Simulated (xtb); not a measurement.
Pb(I)(NH2) (H2INPb), SMILES [NH2][Pb][I] (connectivity only; charge and spin as stated), neutral, multiplicity 1. All values are semi-empirical tight-binding results from xtb (GFN2-xTB unless named), good for trends rather than for accurate numbers. Geometry: GFN2-xTB. Other conformers were not sampled.

Optimised geometry:

Bonded distances (Å): Pb1–I2 2.735, Pb1–N3 2.121, N3–H4 1.007, N3–H5 1.008. Angles (°): I2–Pb1–N3 96.6, Pb1–N3–H4 128.0, Pb1–N3–H5 125.3, H4–N3–H5 106.7.

For metal compounds this method's bond lengths and energies can be far off.

Computed properties:
```json
{
 "point_group_as_xtb_finds_it": "Cs",
 "orbital_gap": "3.08 eV",
 "zero_point_energy": "15.6 kcal/mol",
 "G − E(el) at 298.15 K (modified RRHO)": "-4.6 kcal/mol"
}
```

Computed atomic charges and the Wiberg bond orders between heavy atoms:
charges (e) Pb1 0.52, I2 -0.31, N3 -0.49, H4 0.15, H5 0.13. Bond orders Pb1–I2 0.96, Pb1–N3 1.19.
